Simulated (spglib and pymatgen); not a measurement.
```cif
data_K4Lu4O32W8
_chemical_formula_sum 'K4 Lu4 W8 O32'
_space_group_name_H-M_alt 'C2/c'
_space_group_IT_number 15
_space_group_name_Hall '-C 2yc'
_cell_length_a 11.01676
_cell_length_b 10.48443
_cell_length_c 7.41871
_cell_angle_alpha 90.000
_cell_angle_beta 130.764
_cell_angle_gamma 90.000
loop_
_atom_site_label
_atom_site_type_symbol
_atom_site_symmetry_multiplicity
_atom_site_Wyckoff_symbol
_atom_site_fract_x
_atom_site_fract_y
_atom_site_fract_z
_atom_site_occupancy
K1 K 4 e 0.00000 0.20983 0.25000 1
Lu1 Lu 4 e 0.00000 0.22322 0.75000 1
W1 W 8 f 0.30294 0.00408 0.28958 1
O1 O 8 f 0.13804 0.10151 0.69706 1
O2 O 8 f 0.31145 0.06592 0.55820 1
O3 O 8 f 0.48703 0.11285 0.04226 1
O4 O 8 f 0.19866 0.14999 0.11350 1
```

Task: Treat the ions as point charges K +1, Lu +3, W +6, O -2: what are the Madelung potentials and the lattice sum per formula unit?

Result: Ewald energy -618.55 eV per KLu(WO4)2 (-59681 kJ/mol). Potentials: K (4e) -13.41 V, Lu (4e) -34.45 V, W (8f) -58.63 V, O (8f at 0.138, 0.102, 0.697) 23.62 V, O (8f at 0.311, 0.066, 0.558) 28.76 V, O (8f at 0.487, 0.113, 0.042) 28.31 V, O (8f at 0.199, 0.150, 0.113) 23.50 V (zero of potential: the cell average). This is the point-charge term alone, without repulsion, polarisation or covalency.

The structure is the DFT-relaxed one (GGA, GGA+U or r2SCAN) of Materials Project entry mp-18719. By spglib and pymatgen, symprec 0.01 Å.
